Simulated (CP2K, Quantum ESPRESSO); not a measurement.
A CP2K input for a self-consistent single point of CsYbBr3 (P1, 5 atoms in the cell) (DFT PBEsol, GPW, DZVP-MOLOPT-SR-GTH basis, GTH-PBE potentials (GTH_POTENTIALS)):

```
&GLOBAL
  PROJECT run
  RUN_TYPE ENERGY_FORCE
  PRINT_LEVEL LOW
&END GLOBAL
&FORCE_EVAL
  METHOD Quickstep
  STRESS_TENSOR ANALYTICAL
  &DFT
    BASIS_SET_FILE_NAME BASIS_MOLOPT
    BASIS_SET_FILE_NAME BASIS_MOLOPT_UCL
    POTENTIAL_FILE_NAME GTH_POTENTIALS
    &QS
      METHOD GPW
      EPS_DEFAULT 1E-10
    &END QS
    &MGRID
      CUTOFF 800
      REL_CUTOFF 60
      NGRIDS 5
    &END MGRID
    &SCF
      SCF_GUESS ATOMIC
      EPS_SCF 1E-7
      MAX_SCF 100
      ADDED_MOS 10
      &DIAGONALIZATION
        ALGORITHM STANDARD
      &END DIAGONALIZATION
      &MIXING
        METHOD BROYDEN_MIXING
        ALPHA 0.3
        NBUFFER 12
      &END MIXING
      &SMEAR ON
        METHOD FERMI_DIRAC
        ELECTRONIC_TEMPERATURE [K] 232.09
      &END SMEAR
    &END SCF
    &KPOINTS
      SCHEME MONKHORST-PACK 3 3 3
    &END KPOINTS
    &XC
      &XC_FUNCTIONAL
        &PBE
          PARAMETRIZATION PBESOL
        &END PBE
      &END XC_FUNCTIONAL
    &END XC
    &PRINT
      &MO
        EIGENVALUES T
        OCCUPATION_NUMBERS T
        NDIGITS 8
        FILENAME mo
        &EACH
          QS_SCF 0
        &END EACH
        ADD_LAST NUMERIC
      &END MO
      &MULLIKEN OFF
      &END MULLIKEN
    &END PRINT
  &END DFT
  &SUBSYS
    &CELL
      A 5.62256400 0.00000000 0.00000000
      B 0.00000000 5.62256400 0.00000000
      C 0.00000000 0.00000000 5.62256400
      PERIODIC XYZ
    &END CELL
    &COORD
      SCALED
      Cs       0.00040500     0.00139000    -0.00011800
      Yb       0.50055300     0.49963100     0.49546100
      Br      -0.00008100     0.50010000     0.50314100
      Br       0.50119900     0.00079700     0.50260200
      Br       0.49792400     0.49808300    -0.00108700
    &END COORD
    &KIND Cs
      BASIS_SET DZVP-MOLOPT-SR-GTH-q9
      POTENTIAL GTH-PBE-q9
    &END KIND
    &KIND Yb
      BASIS_SET DZVP-MOLOPT-SR-GTH-q24
      POTENTIAL GTH-PBE-q24
    &END KIND
    &KIND Br
      BASIS_SET DZVP-MOLOPT-SR-GTH-q7
      POTENTIAL GTH-PBE-q7
    &END KIND
  &END SUBSYS
  &PRINT
    &FORCES ON
    &END FORCES
    &STRESS_TENSOR ON
    &END STRESS_TENSOR
  &END PRINT
&END FORCE_EVAL
```

Translate this input to Quantum ESPRESSO.

This is the input that was run; spellings and numerical settings could be chosen otherwise.

```fortran
&control
   calculation = 'scf'
   prefix = 'scf'
   outdir = './out'
   pseudo_dir = './'
   tprnfor = .true.
   tstress = .true.
/
&system
   ibrav = 0
   nat = 5
   ntyp = 3
   ecutwfc = 50
   ecutrho = 400
   occupations = 'smearing'
   smearing = 'fd'
   degauss = 0.00147
   input_dft = 'pbesol'
/
&electrons
   conv_thr = 1.0e-11
/
ATOMIC_SPECIES
Cs   132.9055  Cs_pbe_v1.uspp.F.UPF
Yb   173.0540  Yb.GGA-PBE-paw-v1.0.UPF
Br    79.9040  br_pbe_v1.4.uspp.F.UPF
CELL_PARAMETERS angstrom
   5.6225640000     0.0000000000     0.0000000000
   0.0000000000     5.6225640000     0.0000000000
   0.0000000000     0.0000000000     5.6225640000
ATOMIC_POSITIONS crystal
Cs    0.0004050000    0.0013900000   -0.0001180000
Yb    0.5005530000    0.4996310000    0.4954610000
Br   -0.0000810000    0.5001000000    0.5031410000
Br    0.5011990000    0.0007970000    0.5026020000
Br    0.4979240000    0.4980830000   -0.0010870000
K_POINTS automatic
3 3 3  0 0 0
```

Basis settings and potentials, where a program has them, do not carry over. This input uses DFT, PBEsol, plane waves, SSSP 1.1.2 efficiency (PBE) pseudopotentials.

The starting cell comes from a database of computed structures (which also holds hypothetical and non-ambient phases and stackings), without a prior relaxation at this level. Its atoms were displaced at random from the sites of space group no. 221. For this run, on top of that: lattice scaled by 0.98.
